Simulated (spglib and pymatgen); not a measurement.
**CeBrO in R-3m**

Space group R-3m, hexagonal axes (No. 166); a = 3.9955 Å, b = 3.9955 Å, c = 30.3699 Å, α = 90.00°, β = 90.00°, γ = 120.00°

| atom | site | symmetry | x | y | z |
|---|---|---|---|---|---|
| Ce | 6c | 3m | 0.0000 | 0.0000 | 0.2151 |
| Br | 6c | 3m | 0.0000 | 0.0000 | 0.3862 |
| O | 6c | 3m | 0.0000 | 0.0000 | 0.1373 |

Q: Decompose the zone-centre vibrations into irreducible representations and say which are IR or Raman active.

A: Point group -3m, 6 atoms in the primitive cell, 18 modes. Γ = 3A1g + 3Eg + 3A2u + 3Eu. Acoustic: A2u + Eu. IR active: 2A2u + 2Eu. Raman active: 3A1g + 3Eg. Silent: none. (Labels as in phonopy's character tables, standard setting.)

Structure: Materials Project mp-755464, relaxed with DFT. (spglib and pymatgen; tolerance 0.01 Å.)
